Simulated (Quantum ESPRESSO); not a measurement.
Quantum ESPRESSO 7.5, DFT, PBE, plane waves, PseudoDojo 0.5 standard norm-conserving PBE (local tails restored to the Coulomb form): zinc-blende ZnSe, atoms displaced, 4 atoms. Basis and mesh were picked for this test and aren't claimed converged.

```yaml
cell: 8.02, 4.01, 4.01 Å; 60, 60, 60°
distance_to_the_nearest_atom: 2.40 to 2.41 Å
task: scf
k mesh: 2×4×4
ecutwfc: 86 Ry
ecutrho: 344 Ry
occupations: fixed
conv_thr: 4e-09 Ry
tprnfor: true
tstress: false
k-point pools (-nk): 8
diagonalization: david (default)
k-points computed: 20
bands: 36
electrons: 72
G-vectors of the density: 66217
FFT grid: 90×45×45
```

Settings of this run: mixing_mode = TF, mixing_beta = 0.1, mixing_ndim = 8; 8 ranks.

```
SCF iteration  band solver's avg # of iterations (first pass)  estimated scf accuracy (Ry)
-------------  ----------------------------------------------  ---------------------------
1                                                         2.0                   0.14748837
2                                                         1.0                   0.12401001
3                                                         2.0                   0.01125010
4                                                         1.3                   0.01266330
5                                                         2.0                   0.02600310
6                                                         2.0                   0.00583241
7                                                         1.0                   0.00536412
8                                                         1.0                   0.00457609
9                                                         2.0                   0.00015467
10                                                        3.8                   0.00108215
11                                                        2.0                   0.00036306
12                                                        3.0                   0.00004232
13                                                        2.0                   0.00003499
14                                                        3.0                   0.00002860
15                                                        2.0                   0.00000439
16                                                        3.0                   0.00001604
17                                                        2.0                   0.00000504
18                                                        1.0                   0.00000265
19                                                        1.0                   0.00000150
20                                                        3.1                   0.00000015
21                                                        2.1                   0.00000010
22                                                        2.2                   0.00000007
23                                                        2.0                   0.00000004
24                                                        2.0                      8.8E-10
```

It converged after 24 SCF iterations.

**Question.** The cycle is slow. Which setting should be changed?

**Answer.** One answer among several that fit: mixing_beta = 0.7 (11 SCF iterations) or mixing_beta = 1 (11 SCF iterations), all else kept. The other changes of this size gave: mixing_beta = 0.4 (15); mixing_mode = local-TF (17); mixing_mode = plain (19); mixing_beta = 0.2 (19). The first change moves the result by: energy equal as printed, forces (largest component) 0.75 meV/Å. Counts are of single runs.
